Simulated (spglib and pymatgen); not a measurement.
Space group P6₃/mmc (No. 194); a = 3.2902 Å, b = 3.2902 Å, c = 14.9312 Å, α = 90.00°, β = 90.00°, γ = 120.00°

```tsv
atom	site	symmetry	x	y	z
Zr	4f	3m.	0.3333	0.6667	0.0838
In	2d	-6m2	0.6667	0.3333	0.2500
N	2a	-3m.	0.0000	0.0000	0.0000
```

All Zr atoms are moved by 0.15 Å along [111], the rest is kept.

Question: What space group results, and how do the sites split?

Answer: Monoclinic, point group m (order 2, from 24), Pearson symbol mS16. Geometry alone; nothing is said of energy. Sites in one of the equivalent settings:

Space group Cc (No. 9); a = 3.290 Å, b = 5.699 Å, c = 14.931 Å, α = β = γ = 90.00°

| atom | site | symmetry | x | y | z |
|---|---|---|---|---|---|
| Zr | 4a | 1 | 0.0098 | 0.6667 | 0.4260 |
| Zr | 4a | 1 | 0.0098 | 0.6667 | 0.0937 |
| In | 4a | 1 | 0.0000 | 0.3333 | 0.2500 |
| N | 4a | 1 | 0.0000 | 0.0000 | 0.0000 |

Coordinates from mp-1084767 of the Materials Project (computed, not measured). By spglib and pymatgen, symprec 0.01 Å.
